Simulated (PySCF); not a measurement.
Chain-length series, n-germane fluoro/fluoro (end groups after the name). All species are isolated molecules in the gas phase. One relaxed conformer stands for each flexible species; it need not be the lowest. Strings in code marks are SMILES.

Computed with PBE-D3(BJ)/def2-TZVP // PBE-D3(BJ)/def2-SVP (PySCF). Excitations are Tamm–Dancoff values on a coarser integration grid. The basis has no diffuse functions, so Rydberg states are missing or too high.

| n | species | T1 excitation (TDA) (eV) |
|---|---|---|
| 2 | `[F][GeH2][GeH2][F]` (F–Ge–Ge–F torsion 177°) | 4.76 |
| 3 | `[F][GeH2][GeH2][GeH2][F]` (F–Ge–Ge–Ge torsion 178°, Ge–Ge–Ge–F torsion 178°) | 4.61 |
| 4 | `[F][GeH2][GeH2][GeH2][GeH2][F]` | 4.44 |
| 5 | `[GeH2]([F])[GeH2][GeH2][GeH2][GeH2][F]` | 4.18 |
| 6 | `[F][GeH2][GeH2][GeH2][GeH2][GeH2][GeH2][F]` | 4.01 |
| 7 | `[F][GeH2][GeH2][GeH2][GeH2][GeH2][GeH2][GeH2][F]` | 3.90 |
| 8 | `[F][GeH2][GeH2][GeH2][GeH2][GeH2][GeH2][GeH2][GeH2][F]` | 3.79 |
| 9 | `[GeH2]([GeH2][GeH2][GeH2][GeH2][GeH2][GeH2][GeH2][F])[GeH2][F]` | 3.71 |

Problem. Fit the T1 excitation (TDA) to a + b/n by least squares and give the limit of the infinite chain.

Solution. a = 3.54 eV and b = 2.78 eV, with a largest residual of 0.21 eV. The limit a is a rough one, since such series level off at large n.
